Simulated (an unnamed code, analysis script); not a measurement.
**CrSiTe3: magnetic anisotropy by several levels**

Wanted: the easy axis, the anisotropy energy and the orbital moments of CrSiTe3, with the cost of each level.

Program: the unnamed code. Level of theory: LDA, PAW set soft_1 (files made for PBE). Results are calculated unless marked as measured.

**What experiment says.**

For Cr2Si2Te6, rhombohedral van der Waals layered (self-flux-grown single crystal, 2 K), “Spin-phonon scattering-induced low thermal conductivity in a van der Waals layered ferromagnet Cr2Si2Te6” (2023, arxiv:2305.13268) gives, by isothermal magnetization (VSM): moment (saturation moment per Cr, field out of plane) about 2.8 μB [saturation magnetization in applied out-of-plane field, not a zero-field ordered moment …].

**1. Starting point**

The structure is trigonal, space group R-3 (No. 148). Conventional cell: a = 6.831 Å, b = 6.831 Å, c = 21.773 Å, α = 90.00°, β = 90.00°, γ = 120.00°. Nearest to Cr lie 6 Te at 2.79 to 2.80 Å. Si has 1 Si at 2.27 Å and 3 Te at 2.53 Å nearest. Te has 1 Si at 2.53 Å and 2 Cr at 2.79 to 2.80 Å nearest. Farther neighbours and most contacts between anions are not listed.

The cell comes from the Materials Project, a database of computed structures, and the real compound, where it exists, may take another one.

The cell of this run holds 10 atoms, 2 of them with a starting moment; values «a cell» refer to the cell of the run in question.

**2. Collinear start 1: ferro ++**

The order that a run ends on hangs on its start, so several orders are typed and the lowest is carried on.

The input, input.yaml:

```yaml
crystal:
  lattice:
    - [3.4152614328, 1.9718021076, 7.2576780084]
    - [-3.4152614328, 1.9718021076, 7.2576780084]
    - [0.0, -3.9436042152, 7.2576780084]
  atoms:
    - { symbol: Cr, position: [0.6661873, 0.6661873, 0.6661873], spin: 3.0 }
    - { symbol: Cr, position: [0.3338127, 0.3338127, 0.3338127], spin: 3.0 }
    - { symbol: Si, position: [0.05220242, 0.05220242, 0.05220242] }
    - { symbol: Si, position: [0.94779758, 0.94779758, 0.94779758] }
    - { symbol: Te, position: [0.72118351, 0.07765044, 0.43974779] }
    - { symbol: Te, position: [0.43974779, 0.72118351, 0.07765044] }
    - { symbol: Te, position: [0.07765044, 0.43974779, 0.72118351] }
    - { symbol: Te, position: [0.92234956, 0.56025221, 0.27881649] }
    - { symbol: Te, position: [0.56025221, 0.27881649, 0.92234956] }
    - { symbol: Te, position: [0.27881649, 0.92234956, 0.56025221] }
magnetization:
  spin_polarized: true
kpoints:
  mp_grid: { grid: [6, 6, 6] }
hamiltonian:
  xc: lda
  pseudopotentials: { kind: paw, paw: { folder: soft_1 }, xc_functional: pbe }
scf:
  occupations: { method: fermi_dirac, width: 0.05 }
  max_iter: 120
  convergence: { dr2_threshold: 1.0e-08 }
  lower_state_search: "off"
output:
  write_density: true
  write_potential: true
  elf: true
  volumetric_format: npy
```

Launch:

```console
> dft run input.yaml --threads 2 --pin off --max-ram 4096MiB --backend cpu --events-out ev --progress --plain --runs-dir out
```

Numbers of over 12 decimals in the logs are rounded to 6 here.

Output:

```text
Engine: dft, aarch64-unknown-linux-gnu
Pseudopotentials: kind: paw
Pseudopotential: Cr, paw, valence charge 14, recommended cutoff 420 eV (normal), soft_1/Cr.paw
Pseudopotential: Si, paw, valence charge 4, recommended cutoff 420 eV (normal), soft_1/Si.paw
Pseudopotential: Te, paw, valence charge 16, recommended cutoff 420 eV (normal), soft_1/Te.paw
Functional definition: SPW92
  exchange = slater_x
  correlation = pw_c
Crystal: 10 atoms, lattice volume = 293.249 Å³
Basis set: ecut = 420 eV, 5713 PW (Γ)
Bands: 83, of which v1, the nominal top of the filled ones, is band 66 counted from 1 (65 counted from 0)
Symmetry: 6 space group operations
Space group: R-3 (ITA 148), of the structure as read, at distance tolerance 6.6e-5 Å
Magnetic group: BNS 148.17 (UNI 1247), of the structure as read, at distance tolerance 6.6e-5 Å
k-points: 40 of 216
Non-local potential: Cr, projectors of the file, l = 0: 3, l = 1: 2, l = 2: 3, l = 3: 1
Non-local potential: Si, projectors of the file, l = 0: 2, l = 1: 2, l = 2: 1
Non-local potential: Te, projectors of the file, l = 0: 2, l = 1: 2, l = 2: 2, l = 3: 1
PAW form: soft (Blöchl's): semilocal exchange-correlation on the pseudo side does not see the compensation charge
PAW frozen core: Cr, regenerated for the run's functional, and the local potential with it (the file was generated under x = pbe(κ = 0.804, μ = 0.219515), c = pbe(β = 0.066725))
PAW frozen core: Si, regenerated for the run's functional, and the local potential with it (the file was generated under x = pbe(κ = 0.804, μ = 0.219515), c = pbe(β = 0.066725))
PAW frozen core: Te, regenerated for the run's functional, and the local potential with it (the file was generated under x = pbe(κ = 0.804, μ = 0.219515), c = pbe(β = 0.066725))
PAW one-centre angular grid: Cr, 590 points (default); XC on 64 Gauss nodes
PAW one-centre angular grid: Si, 110 points (default); XC on 64 Gauss nodes
PAW one-centre angular grid: Te, 590 points (default); XC on 64 Gauss nodes
Initial density: superposition of atomic densities (chi_scale 0.1, normalization cell)
Starting moments: Σ|m| = 6 μB on 2 of 10 sites
Initial wavefunctions: pseudopotential atomic-orbital guess
Functional: x = slater, c = lda
SCF iter   1: F=—  HF=-48830.467342 eV  |F-HF|=—  |Δ(HF+E_count)|=         —  Δρ=5.30e-2 (↑5.30e-2 ↓3.44e-2)  dr2=2.84e1  dr2_m=4.17e-1  M=5.094 μB ∫|m|=5.756 μB  β_m=0.30  ethr=3.10e-3  ⟨swp⟩=8.8  Hψ=29355  notcnv=0  defer=45
preconditioner: auto → Kerker (q_TF=auto, 2.388 Å⁻¹)  [metal: Δε(μ)=0.004 eV  Ē_g=7.866 eV  σ=0.050 eV  W_gap=0.02  n_scr=64 (ndim 8)  ℏωp=16.2 eV  f_vac=0.046  D(μ)=6.40/eV (n_scr^D=34)]
spin=Collinear: Kerker preconditioning applied to the charge; magnetization (m = ρ↑ − ρ↓) channel mixes plain (no charge-response kernel on spin).
SCF iter   2: F=—  HF=-48827.695213 eV  |F-HF|=—  |Δ(HF+E_count)|=    2.77e0  Δρ=2.55e-2 (↑2.55e-2 ↓1.36e-2)  dr2=2.62e0  dr2_m=6.79e-1  M=5.995 μB ∫|m|=7.121 μB  β_m=0.30  ethr=3.10e-3  ⟨swp⟩=3.4  Hψ=14933  notcnv=0  defer=427
Mixer restart at iter 2: flushing history
preconditioner: auto → Resta (q_TF=auto, 2.388 Å⁻¹)  ε∞=5.8  [insulator: Δε(μ)=0.274 eV  Ē_g=7.439 eV  σ=0.050 eV  W_gap=0.87  n_scr=64 (ndim 8)  ℏωp=16.2 eV  f_vac=0.048  D(μ)=0.24/eV (n_scr^D=0)  ε∞_Penn≈5.8]
spin=Collinear: Resta preconditioning applied to the charge; magnetization (m = ρ↑ − ρ↓) channel mixes plain (no charge-response kernel on spin).
spin-set hold released at iteration 2 (the charge has settled, or the pull on large starting moments outlasts its swing): the magnetisation degrees of freedom join the quasi-Newton model from the next iteration; the mixer history was flushed
SCF iter   3: F=—  HF=-48827.463746 eV  |F-HF|=—  |Δ(HF+E_count)|=   2.31e-1  Δρ=1.49e-2 (↑1.07e-2 ↓1.49e-2)  dr2=1.17e0  dr2_m=2.28e-1  M=5.998 μB ∫|m|=7.106 μB  β_m=0.38  ethr=1.98e-3  ⟨swp⟩=3.0  Hψ=8998  notcnv=0  defer=410
SCF iter   4: F=—  HF=-48827.380493 eV  |F-HF|=—  |Δ(HF+E_count)|=   8.33e-2  Δρ=1.30e-2 (↑1.30e-2 ↓7.37e-3)  dr2=6.06e-1  dr2_m=1.96e-1  M=5.999 μB ∫|m|=7.300 μB  β_m=0.53  ethr=8.83e-4  ⟨swp⟩=2.5  Hψ=7869  notcnv=0  defer=408
SCF iter   5: F=—  HF=-48827.322505 eV  |F-HF|=—  |Δ(HF+E_count)|=   5.80e-2  Δρ=2.77e-3 (↑2.77e-3 ↓8.38e-4)  dr2=3.81e-2  dr2_m=5.46e-3  M=5.999 μB ∫|m|=7.457 μB  β_m=0.71  ethr=4.59e-4  ⟨swp⟩=3.1  Hψ=9992  notcnv=0  defer=388
SCF iter   6: F=—  HF=-48827.320797 eV  |F-HF|=—  |Δ(HF+E_count)|=   1.71e-3  Δρ=3.75e-4 (↑3.75e-4 ↓2.97e-4)  dr2=1.18e-3  dr2_m=1.41e-4  M=6.000 μB ∫|m|=7.481 μB  β_m=0.86  ethr=2.89e-5  ⟨swp⟩=2.0  Hψ=7946  notcnv=0  defer=444
SCF iter   7: F=—  HF=-48827.321147 eV  |F-HF|=—  |Δ(HF+E_count)|=   3.50e-4  Δρ=2.10e-4 (↑2.10e-4 ↓1.06e-4)  dr2=3.30e-4  dr2_m=1.11e-5  M=6.000 μB ∫|m|=7.493 μB  β_m=0.93  ethr=8.96e-7  ⟨swp⟩=2.0  Hψ=8443  notcnv=0  defer=444
SCF iter   8: F=—  HF=-48827.321144 eV  |F-HF|=—  |Δ(HF+E_count)|=   2.27e-6  Δρ=4.16e-5 (↑4.16e-5 ↓1.92e-5)  dr2=1.48e-5  dr2_m=5.27e-7  M=6.000 μB ∫|m|=7.497 μB  β_m=0.95  ethr=2.50e-7  ⟨swp⟩=1.9  Hψ=6950  notcnv=0  defer=444
SCF iter   9: F=—  HF=-48827.321150 eV  |F-HF|=—  |Δ(HF+E_count)|=   5.71e-6  Δρ=6.36e-6 (↑5.59e-6 ↓6.36e-6)  dr2=9.21e-7  dr2_m=4.17e-9  M=6.000 μB ∫|m|=7.497 μB  β_m=0.98  ethr=1.12e-8  ⟨swp⟩=2.7  Hψ=10664  notcnv=0  defer=444
SCF iter  10: F=—  HF=-48827.321023 eV  |F-HF|=—  |Δ(HF+E_count)|=   1.27e-4  Δρ=2.33e-6 (↑1.89e-6 ↓2.33e-6)  dr2=6.97e-8  dr2_m=4.38e-9  M=6.000 μB ∫|m|=7.497 μB  β_m=0.99  ethr=6.97e-10  ⟨swp⟩=2.4  Hψ=11219  notcnv=0  defer=444
iter 11 met the thresholds in force, and the SCF goes on: an eigenvalue changes by 0.30 meV, over its tolerance of 0.16 meV (output.eigenvalues, Limitations)
SCF iter  11: F=-48827.321023 eV  HF=-48827.321023 eV  |F-HF|=4.32e-9  |Δ(HF+E_count)|=   1.68e-8  Δρ=9.03e-7 (↑9.03e-7 ↓4.60e-7)  dr2=8.29e-9  dr2_m=2.65e-10  M=6.000 μB ∫|m|=7.497 μB  β_m=0.99  ethr=7.58e-12  ⟨swp⟩=12.9  Hψ=25863  notcnv=0
SCF iter  12: F=-48827.321023 eV  HF=-48827.321023 eV  |F-HF|=1.60e-10  |Δ(HF+E_count)|=  1.09e-10  Δρ=1.85e-7 (↑1.85e-7 ↓1.41e-7)  dr2=6.08e-10  dr2_m=5.63e-12  M=6.000 μB ∫|m|=7.497 μB  ethr=6.28e-12  ⟨swp⟩=1.0  Hψ=14062  notcnv=0
SCF 1 converged in 12 iterations: F = -48827.321023 eV  dr2 = 6.08e-10
  greatest PAW one-centre occupation: 1.001 electrons in one spin orbital (limit 2), on the Cr atom at site 1 (counted from 0), in its partial waves of l = 0
SCF converged after 12 iterations
an eigenvalue changed by more than its tolerance at an iteration that met the thresholds in force, so the SCF went on 1 time: the last check found none over its tolerance
Magnetization: 5.9995 μB (68.9998 up, 63.0002 down)
Absolute magnetization: 7.5028 μB (∫|ρ↑−ρ↓|, with the PAW one-centre terms)
Spin contamination: 0.3337 ħ² per cell (⟨S²⟩ above its minimum at these occupations)
Per-site moments (μB) at R_I (Å): [(3.033434, 1.152251), (3.033434, 1.152251), (0.021316, 0.937699), (0.021316, 0.937699), (-0.060375, 1.041643), (-0.060375, 1.041643), (-0.060375, 1.041643), (-0.060375, 1.041643), (-0.060375, 1.041643), (-0.060375, 1.041643)]
Free energy (F): -48827.321023 eV
Harris-Foulkes:  -48827.321023 eV  (|F-HF|=1.60e-10)
Internal energy: -48827.320535 eV  (E = F + TS)
E sigma→0 (E₀):  -48827.320779 eV
Entropy (-TS):   -0.000488 eV (-0.049 meV/atom)
Fermi energy:    7.629329 eV
--- Per-component energies (eV) ---
  E_band       = -2239.372874
  E_kinetic    = 1718.720476
  E_local      = -15868.304538  (includes V_loc(G=0)·N_el)
  E_nonlocal   = 582.560333
  E_hartree    = 7639.795227
  E_xc         = -1067.127261
  E_vxc        = -996.885266  (∫ρ·V_xc dr)
  E_paw        = -30423.480652  (= ΣΔE_a)
  E_vpaw       = -2955.055599  (= ΣTr[D̂ρ^β])
  E_aug_tail   = 0.002242  (compensation charges beyond the density's cutoff)
  E_ewald      = -11414.457127
  E_core_change = 4.970765  (= ΣΔE_core)
  E_smearing   = -0.000488  (= −TS)
  E_closure    = 0.000000  (closes the sum)
  Σ components = -48827.321023   (vs F -48827.321023, Δ=0.00e0)
--- Band table (eV; the first three rows and the last of 80) ---
  k-point 0 ↑: bands = [... 62 lower, 6.5400, 6.5414, 6.5414, 6.6138, 6.9621, 7.3770, 7.3770, 8.4178, ... 13 higher]
  k-point 1 ↑: bands = [... 62 lower, 6.4807, 6.5101, 6.5869, 6.6634, 6.8827, 7.0590, 7.2445, 8.4396, ... 13 higher]
  k-point 2 ↑: bands = [... 62 lower, 6.3136, 6.4129, 6.6321, 6.6590, 6.8183, 6.8673, 7.1300, 8.2127, ... 13 higher]
  k-point 39 ↓: bands = [... 62 lower, 7.3274, 8.8445, 8.8504, 8.8504, 9.1270, 9.1270, 9.1395, 9.5830, ... 13 higher]
```

The job ended after 81 s (2 threads of Arm Neoverse V2, shared host; peak memory 1.4 GiB).

Reading the cycles: dr2 is the Hartree energy of the density residual (eV), the measure of convergence; HF is the Harris–Foulkes estimate of the energy, which meets the free energy F at convergence.

It ends ferromagnetic, with 3.03 μB on the largest site.

**3. Collinear start 2: antiferro +-**

The density is converged from the given moments; the state reached depends on that start.

Edit input.yaml of step 2 so:

```diff
@@ -7,3 +7,3 @@
     - { symbol: Cr, position: [0.6661873, 0.6661873, 0.6661873], spin: 3.0 }
-    - { symbol: Cr, position: [0.3338127, 0.3338127, 0.3338127], spin: 3.0 }
+    - { symbol: Cr, position: [0.3338127, 0.3338127, 0.3338127], spin: -3.0 }
     - { symbol: Si, position: [0.05220242, 0.05220242, 0.05220242] }
@@ -28,6 +28 @@
   lower_state_search: "off"
-output:
-  write_density: true
-  write_potential: true
-  elf: true
-  volumetric_format: npy
```

Output:

```text
[...]
Crystal: 10 atoms, lattice volume = 293.249 Å³
Basis set: ecut = 420 eV, 5713 PW (Γ)
Bands: 83, of which v1, the nominal top of the filled ones, is band 66 counted from 1 (65 counted from 0)
Symmetry: 3 space group operations
[...]
k-points: 40 of 216 (time reversal used)
[...]
Starting moments: Σ|m| = 6 μB on 2 of 10 sites
[...]
Free energy (F): -48827.276804 eV
[...]
Internal energy: -48827.276678 eV  (E = F + TS)
E sigma→0 (E₀):  -48827.276741 eV
Entropy (-TS):   -0.000126 eV (-0.013 meV/atom)
Fermi energy:    7.695839 eV
[...]
[key lines of the parts left out:]
SCF converged after 13 iterations
Magnetization: -0.0000 μB (66.0000 up, 66.0000 down)
```

Elapsed: 1.8 min, on 2 threads; peak memory 1.5 GiB; 3.5 min of CPU time.

It ends antiferromagnetic, with 2.95 μB on the largest site.

**4. The collinear states**

| typed order | atoms | final state | energy (meV/atom) | largest moment (μB) |
| --- | --- | --- | --- | --- |
| ferro ++ | 10 | ferromagnetic | 0.00 | 3.03 |
| antiferro +- | 10 | antiferromagnetic | 4.42 | 2.95 |

The session goes on from the lowest state with moments found, typed ferro ++.

Spin moment in the atom's sphere by atom:

| atom | spin moment in the atom's sphere (μB) |
| --- | --- |
| Cr1 | 3.03 |
| Cr2 | 3.03 |
| Si3 | 0.02 |
| Si4 | 0.02 |
| Te5 | -0.06 |
| Te6 | -0.06 |
| Te7 | -0.06 |
| Te8 | -0.06 |
| Te9 | -0.06 |
| Te10 | -0.06 |

Tables count atoms from 1; parts of the log count from 0.

**5. Moments along [001], mesh 4×4×4**

Spin–orbit coupling ties the moments to the lattice. One self-consistent run is made for each direction, alike in all else, and the energies are subtracted.

Edit input.yaml of step 3 so:

```diff
@@ -6,4 +6,4 @@
   atoms:
-    - { symbol: Cr, position: [0.6661873, 0.6661873, 0.6661873], spin: 3.0 }
-    - { symbol: Cr, position: [0.3338127, 0.3338127, 0.3338127], spin: -3.0 }
+    - { symbol: Cr, position: [0.6661873, 0.6661873, 0.6661873], spin: 3.03, spin_axis: [0.0, 0.0, -1.0] }
+    - { symbol: Cr, position: [0.3338127, 0.3338127, 0.3338127], spin: 3.03, spin_axis: [0.0, 0.0, -1.0] }
     - { symbol: Si, position: [0.05220242, 0.05220242, 0.05220242] }
@@ -16,9 +16,7 @@
     - { symbol: Te, position: [0.27881649, 0.92234956, 0.56025221] }
-magnetization:
-  spin_polarized: true
 kpoints:
-  mp_grid: { grid: [6, 6, 6] }
+  mp_grid: { grid: [4, 4, 4] }
 hamiltonian:
   xc: lda
-  pseudopotentials: { kind: paw, paw: { folder: soft_1 }, xc_functional: pbe }
+  pseudopotentials: { kind: paw_fr, paw: { folder: soft_1 }, xc_functional: pbe }
 scf:
@@ -28 +26,12 @@
   lower_state_search: "off"
+basis:
+  ecutwfc: 420.0
+magnetization:
+  noncollinear: true
+  spin_orbit: true
+output:
+  hubbard: { sites: [{ species: Cr, l: d }] }
+  write_density: true
+  write_potential: true
+  elf: true
+  volumetric_format: npy
```

Output:

```text
[...]
Crystal: 10 atoms, lattice volume = 293.249 Å³
Basis set: ecut = 420 eV, 5713 PW (Γ)
Bands: 160, of which v1, the nominal top of the filled ones, is band 132 counted from 1 (131 counted from 0)
Symmetry: 6 space group operations
[...]
k-points: 14 of 64
Projection manifold: j_resolved (fully-relativistic pseudo-atomic orbitals)
[...]
Starting moments: Σ|m| = 6.06 μB on 2 of 10 sites
[...]
SCF iter   1: F=—  HF=-48845.878063 eV  |F-HF|=—  |Δ(HF+E_count)|=         —  Δρ=8.34e-2  dr2=2.70e1  dr2_m=2.20e0  ethr=3.10e-3  |M|=5.08e0 ∫|m|=5.73e0 μB  |m|>n=0.0e0 m-floor=0.0e0 τ_xc=3.8e-33  β_m=0.30  ⟨swp⟩=7.9  Hψ=11233  notcnv=0  defer=65
[...]
spin=Noncollinear: Kerker preconditioning applied to the charge; magnetization (m_x, m_y, m_z) channels mix plain (no charge-response kernel on spin).
SCF iter   2: F=—  HF=-48843.427415 eV  |F-HF|=—  |Δ(HF+E_count)|=    2.45e0  Δρ=2.53e-2  dr2=2.56e0  dr2_m=2.39e-1  ethr=3.10e-3  |M|=6.00e0 ∫|m|=7.16e0 μB  |m|>n=0.0e0 m-floor=0.0e0 τ_xc=1.8e-19  β_m=1.00  ⟨swp⟩=4.0  Hψ=5061  notcnv=0  defer=180
[...]
spin=Noncollinear: Resta preconditioning applied to the charge; magnetization (m_x, m_y, m_z) channels mix plain (no charge-response kernel on spin).
SCF iter   3: F=—  HF=-48843.316000 eV  |F-HF|=—  |Δ(HF+E_count)|=   1.11e-1  Δρ=1.67e-2  dr2=9.76e-1  dr2_m=5.52e-3  ethr=1.94e-3  |M|=6.02e0 ∫|m|=7.34e0 μB  |m|>n=0.0e0 m-floor=0.0e0 τ_xc=8.2e-19  β_m=1.00  ⟨swp⟩=3.2  Hψ=3138  notcnv=0  defer=152
[...]
SCF iter   6: F=—  HF=-48843.130367 eV  |F-HF|=—  |Δ(HF+E_count)|=   1.64e-2  Δρ=7.58e-4  dr2=2.26e-3  dr2_m=3.48e-5  ethr=1.07e-5  |M|=6.03e0 ∫|m|=7.52e0 μB  |m|>n=0.0e0 m-floor=0.0e0 τ_xc=1.7e-18  β_m=0.30  ⟨swp⟩=2.0  Hψ=2847  notcnv=0  defer=174
[...]
spin-set hold released at iteration 6 (site moments contracting): the magnetisation degrees of freedom join the quasi-Newton model from the next iteration; the mixer history was flushed
SCF iter   7: F=—  HF=-48843.139026 eV  |F-HF|=—  |Δ(HF+E_count)|=   8.66e-3  Δρ=4.93e-4  dr2=1.06e-3  dr2_m=3.38e-5  ethr=1.71e-6  |M|=6.03e0 ∫|m|=7.52e0 μB  |m|>n=0.0e0 m-floor=0.0e0 τ_xc=1.8e-18  β_m=0.65  ⟨swp⟩=2.0  Hψ=2274  notcnv=0  defer=174
[...]
SCF iter  14: F=-48843.147744 eV  HF=-48843.147744 eV  |F-HF|=2.47e-9  |Δ(HF+E_count)|=  8.00e-10  Δρ=8.69e-7  dr2=3.32e-9  dr2_m=1.15e-10  ethr=7.58e-12  |M|=6.03e0 ∫|m|=7.51e0 μB  |m|>n=0.0e0 m-floor=0.0e0 τ_xc=2.3e-18  ⟨swp⟩=13.4  Hψ=8915  notcnv=0
SCF 1 converged in 14 iterations: F = -48843.147744 eV  dr2 = 3.32e-9
[...]
SCF converged after 14 iterations
Magnetization: |M| = 6.0256 μB,  M = (-0.0000, -0.0000, -6.0256) μB
Absolute magnetization: 7.5146 μB (∫|m|, with the PAW one-centre terms)
  site 0: m = (+0.0000, -0.0000, -3.0395) μB, |m| = 3.0395 μB  (R = 1.15 Å)
  site 1: m = (+0.0000, -0.0000, -3.0395) μB, |m| = 3.0395 μB  (R = 1.15 Å)
  site 2: m = (+0.0000, -0.0000, -0.0212) μB, |m| = 0.0212 μB  (R = 0.94 Å)
  site 3: m = (+0.0000, -0.0000, -0.0212) μB, |m| = 0.0212 μB  (R = 0.94 Å)
  site 4: m = (+0.0004, +0.0006, +0.0598) μB, |m| = 0.0599 μB  (R = 1.04 Å)
  site 5: m = (-0.0007, +0.0000, +0.0598) μB, |m| = 0.0599 μB  (R = 1.04 Å)
  site 6: m = (+0.0003, -0.0006, +0.0598) μB, |m| = 0.0599 μB  (R = 1.04 Å)
  site 7: m = (+0.0003, -0.0006, +0.0598) μB, |m| = 0.0599 μB  (R = 1.04 Å)
  site 8: m = (-0.0007, +0.0000, +0.0598) μB, |m| = 0.0599 μB  (R = 1.04 Å)
  site 9: m = (+0.0004, +0.0006, +0.0598) μB, |m| = 0.0599 μB  (R = 1.04 Å)
Free energy (F): -48843.147744 eV
[...]
Internal energy: -48843.145170 eV  (E = F + TS)
E sigma→0 (E₀):  -48843.146457 eV
Entropy (-TS):   -0.002574 eV (-0.257 meV/atom)
Fermi energy:    7.767674 eV
[...]
--- Band table (eV; the first three rows and the last of 14) ---
  k-point 0: bands = [... 128 lower, 7.4173, 7.4259, 7.5950, 7.6243, 8.3810, 8.4443, 8.6864, 8.8378, ... 24 higher]
  k-point 1: bands = [... 128 lower, 6.8189, 6.9279, 7.1393, 7.2520, 8.3512, 8.4373, 8.5917, 8.6054, ... 24 higher]
  k-point 2: bands = [... 128 lower, 6.7362, 6.8823, 6.8843, 7.1604, 8.0050, 8.0704, 8.5826, 8.6297, ... 24 higher]
  k-point 13: bands = [... 128 lower, 7.0855, 7.1524, 7.5749, 7.6151, 8.1393, 8.1835, 8.8146, 8.8511, ... 24 higher]
--- Occupation matrices: 2 shells (Löwdin-built; ε = 2.00e-2, provisional) ---
  Cr0 d_3D: site group C3 (3)
  Cr0 d_3D spinor Tr n = 4.9800  λ = 0.068 0.072 0.088 0.308 0.308 0.599 0.602 0.975 0.977 0.983  [3× z2 0.33 E1/2(0.67) | 2× xz 0.35 E1/2(0.50) | 2× xz 0.36 E1/2(0.50) | 3× z2 0.33 E1/2(0.67)]
  Cr1 d_3D: site group C3 (3)
[...]
Tr n, λ and their labels are of the run-group-symmetrised matrices; stabiliser: 6 of 12 elements of G0×{1,Θ} (closed), max defect 4.1e-15 at τ = 4.2e-3
```

The job ended after 4 min (2 threads; peak memory 2.4 GiB; 7.9 min of CPU time).

It ends ferromagnetic, with 3.04 μB on the largest site. The orbital moment of Cr no. 1 has a size of 0.015 μB.

Orbital moment of the d or f shell by atom:

| atom | x (μB) | y (μB) | z (μB) | size |
| --- | --- | --- | --- | --- |
| Cr1 | 0.0000 | 0.0000 | -0.0149 | 0.0149 |
| Cr2 | 0.0000 | 0.0000 | -0.0149 | 0.0149 |

(Part 1 of 2 ends here.)

[Logs and program files are shortened in this print: banners, set-up blocks, solver, clock and traceback lines can be left out without a mark of their own.]

[Logs are printed without paths, hosts, clocks, repeated set-up lines and the standing remarks that a program may print on its own settings, such as how far it seeks lower states.]

[Hosts, paths, dates, database ids (printed as entryN), source tags and the programs' standing remarks are cut or masked in the printed files.]
